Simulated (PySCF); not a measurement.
Gas-phase reaction: 2 BH₂Cl → BH + H₂ + BHCl₂

Method: PySCF energies (xtb for GFN2) plus ideal-gas RRHO corrections (1 bar). † marks an energy on the PBE0/def2-TZVP geometry and frequencies; other levels use their own. MP2 and CCSD(T) freeze the core. 6-31G* has spherical d functions here. All species are closed-shell singlets. B3LYP is the form with VWN-RPA correlation. BH₂Cl: computed as isolated molecules; such fragments, hydroxides, amides, oligomers or adducts are transient or little studied in the gas. MP2 isn't extrapolated to the basis-set limit; its ΔH°(298 K) is 376.1 kJ in def2-SVP and 369.6 kJ in def2-TZVPP. CCSD(T) isn't extrapolated to the basis-set limit; its ΔH°(298 K) is 348.8 kJ in def2-SVP and 344.1 kJ in def2-TZVPP. The harmonic model lacks anharmonicity and excited electronic states, which grow with temperature; levels with a mode under 35 cm⁻¹ are left out.

ΔH° and ΔS° at 298 K: B3LYP/6-31G* 384 kJ, 102 J/K; CCSD(T)/def2-TZVPP† 344 kJ, 102 J/K; GFN2-xTB 513 kJ, 103 J/K; HF/6-31G* 370 kJ, 101 J/K; M06-2X/def2-TZVP† 368 kJ, 102 J/K; MP2/def2-TZVPP† 370 kJ, 102 J/K.

Problem. With the heat capacities included, give log10 K (1 bar) at 600, 1000, 1400, 2000, 2500 K from B3LYP/6-31G*, CCSD(T)/def2-TZVPP†, GFN2-xTB, HF/6-31G*, M06-2X/def2-TZVP†, MP2/def2-TZVPP†.

Solution. 
| T (K) | B3LYP/6-31G* | CCSD(T)/def2-TZVPP† | GFN2-xTB | HF/6-31G* | M06-2X/def2-TZVP† | MP2/def2-TZVPP† |
|---|---|---|---|---|---|---|
| 600 | -27.9 | -24.4 | -39.0 | -26.7 | -26.5 | -26.6 |
| 1000 | -14.3 | -12.2 | -20.9 | -13.5 | -13.4 | -13.5 |
| 1400 | -8.4 | -6.9 | -13.2 | -7.9 | -7.8 | -7.9 |
| 2000 | -4.0 | -3.0 | -7.4 | -3.6 | -3.6 | -3.7 |
| 2500 | -2.0 | -1.2 | -4.7 | -1.7 | -1.7 | -1.7 |
